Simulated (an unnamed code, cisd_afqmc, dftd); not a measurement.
System: CCl$_{2}$F$_{2}$, charge 0, singlet. CCl2F2 (SMILES FC(F)(Cl)Cl).
B3LYP-D3(BJ)/def2-TZVP minimum from the unnamed code:
```xyz
5

F     -0.0877    -1.1728    -1.0237
C     -0.0347    -0.3382     0.0162
F     -0.1415    -1.0638     1.1311
Cl    -1.3925     0.7991    -0.0751
Cl     1.5261     0.5043     0.0126
```
Charge 0, spin multiplicity 1.

Property: enthalpy of formation at 298 K (by atomisation, with harmonic B3LYP-D3(BJ) thermal terms and the atoms' measured values of the G2/97 table; no spin-orbit terms), in kJ/mol. Radicals and triplets start from unrestricted determinants; spin-orbit coupling is neglected. Correlated methods leave the cores frozen. Rows without X2C or -DK are non-relativistic. The Monte Carlo rows (phaseless AFQMC, CISD trial, step 0.005/hartree) carry one-sigma bars that omit the constraint's bias. Outlying blocks are dropped, and bars are widened where a walk drifts. Over all cases where full CI ran beside it in this data, AFQMC minus full CI had a median of +0.1 mEh and passed +0.4 mEh in a tenth of the cases. CBS(X,Y): correlation extrapolated as X^-3, Hartree-Fock from the larger set (Q,5: extrapolated as (X+1)exp(-9√X)). A bracket is a step between two methods taken in the basis named. Functionals run without relativity, which enters their misses. Double hybrids freeze cores in their MP2 part. 'core' is core correlation in cc-pwCVTZ (1s frozen past Ne), 'X2C' scalar relativity in cc-pVTZ-DK, both at CCSD(T).

Measured: -118.5 kcal/mol, -495.8 kJ/mol (Active Thermochemical Tables 1.112 (ions: stationary electron), as tabulated in the package chemicals); atomic spin-orbit terms, which the calculations lack, would raise the computed values.

```
level                                                                                        program  enthalpy of formation at 298 K (kJ/mol)  error against that value
------------------------------------------------------------------------------------  --------------  ---------------------------------------  ------------------------
PBE-D3(BJ)/def2-TZVPD                                                                unnamed + dftd3                                   -616.7                    -120.9
r2SCAN/def2-TZVPD                                                                            unnamed                                   -529.8                     -34.0
r2SCANh/def2-TZVPD                                                                           unnamed                                   -498.3                      -2.5
B2GP-PLYP/def2-TZVPD                                                                         unnamed                                   -465.5                      30.3
MP2/cc-pV(T+d)Z                                                                              unnamed                                   -542.8                     -47.0
CCSD(T)/cc-pV(T+d)Z                                                                          unnamed                                   -434.3                      61.5
CCSD(T)/CBS(cc-pV(Q+d)Z,cc-pV(5+d)Z) + core + X2C                                            unnamed                                   -507.3                     -11.5
CCSDT(Q)/cc-pV(D+d)Z                                                                         unnamed                                   -320.1                     175.7
AFQMC/CISD/cc-pV(T+d)Z                                                                    cisd_afqmc                             -438.3 ± 1.2                      57.5
CCSD(T)/CBS(cc-pV(Q+d)Z,cc-pV(5+d)Z) + [CCSDT(Q) - CCSD(T)]/cc-pV(D+d)Z + core + X2C         unnamed                                   -510.1                     -14.3
```

The highest level lies far from the tabulated value, which was not checked at its source: another state or conformer, missing terms or a fault of the table are possible.
